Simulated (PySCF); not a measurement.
Constitutional and geometric isomers with formula C2H2Cl2. Isolated molecules, 0 K electronic values unless said otherwise. Strings in code marks are SMILES.

The numbers are results of PBE-D3(BJ)/def2-TZVP // r2SCAN-D4/def2-TZVP (PySCF), not measurements. All candidates: neutral, multiplicity 1. Delta-SCF ions had no search for a lower state. Excitations are Tamm–Dancoff values on a coarser integration grid. The basis has no diffuse functions, so Rydberg states are missing or too high.

```json
{
 "T1 excitation (TDA)": "4.00 eV",
 "brightest of the four lowest singlets (TDA)": "6.61 eV",
 "vertical ionisation energy (Delta-SCF)": "9.56 eV"
}
```

Question: Name which member has these values.
(A) `Cl/C=C\Cl`
(B) `C=C(Cl)Cl`
(C) `Cl/C=C/Cl`

Answer: B, `C=C(Cl)Cl`. The others give `Cl/C=C\Cl`: 3.97 eV, 6.38 eV, 9.36 eV; `Cl/C=C/Cl`: 3.82 eV, 6.11 eV, 9.31 eV
